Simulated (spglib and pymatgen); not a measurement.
BiW$_{2}$(Br$_{4}$O)$_{2}$: one structure

```
CELL_PARAMETERS angstrom
      7.79877     0.00000     0.00000
      0.24392     9.41149     0.00000
      1.96202     0.06790    11.47233
ATOMIC_POSITIONS crystal
  Bi 0.62640 0.33460 0.58570
  Bi 0.37360 0.66540 0.41430
  W  0.71640 0.88510 0.14600
  W  0.28360 0.11490 0.85400
  W  0.78370 0.10490 0.85480
  W  0.21630 0.89510 0.14520
  Br 0.70880 0.62130 0.19240
  Br 0.29120 0.37870 0.80760
  Br 0.65330 0.95120 0.36020
  Br 0.34670 0.04880 0.63980
  Br 0.77890 0.83050 0.91740
  Br 0.22110 0.16950 0.08260
  Br 0.72690 0.16550 0.08010
  Br 0.27310 0.83450 0.91990
  Br 0.82700 0.03710 0.64150
  Br 0.17300 0.96290 0.35850
  Br 0.79030 0.37550 0.79490
  Br 0.20970 0.62450 0.20510
  Br 0.59750 0.63060 0.59550
  Br 0.40250 0.36940 0.40450
  Br 0.89850 0.34100 0.41810
  Br 0.10150 0.65900 0.58190
  O  0.47640 0.89350 0.13780
  O  0.52360 0.10650 0.86220
  O  0.04040 0.10760 0.85790
  O  0.95960 0.89240 0.14210
```

Question: Convert this structure to an XYZ file.

Answer: 
```xyz
26
Lattice="7.7988 0.0000 0.0000 0.2439 9.4115 0.0000 1.9620 0.0679 11.4723" Properties=species:S:1:pos:R:3 pbc="T T T"
Bi     6.1159     3.1889     6.7193
Bi     3.8888     6.2905     4.7530
W      6.0894     8.3400     1.6750
W      3.9153     1.1394     9.7974
W      7.8146     1.0453     9.8065
W      2.1901     8.4341     1.6658
Br     6.0568     5.8604     2.2073
Br     3.9479     3.6190     9.2651
Br     6.0337     8.9767     4.1323
Br     3.9710     0.5027     7.3400
Br     8.0770     7.8785    10.5247
Br     1.9277     1.6009     0.9476
Br     5.8665     1.5630     0.9189
Br     4.1383     7.9164    10.5534
Br     7.7173     0.3927     7.3595
Br     2.2874     9.0867     4.1128
Br     7.8146     3.5880     9.1194
Br     2.1901     5.8914     2.3530
Br     5.9820     5.9753     6.8318
Br     4.0227     3.5041     4.6406
Br     7.9107     3.2377     4.7966
Br     2.0940     6.2417     6.6757
O      4.2036     8.4185     1.5809
O      5.8011     1.0609     9.8914
O      2.0245     1.0709     9.8421
O      7.9802     8.4085     1.6302
```

Structure: Materials Project mp-1192987, relaxed with DFT. Analysis: spglib and pymatgen, 0.01 Å.
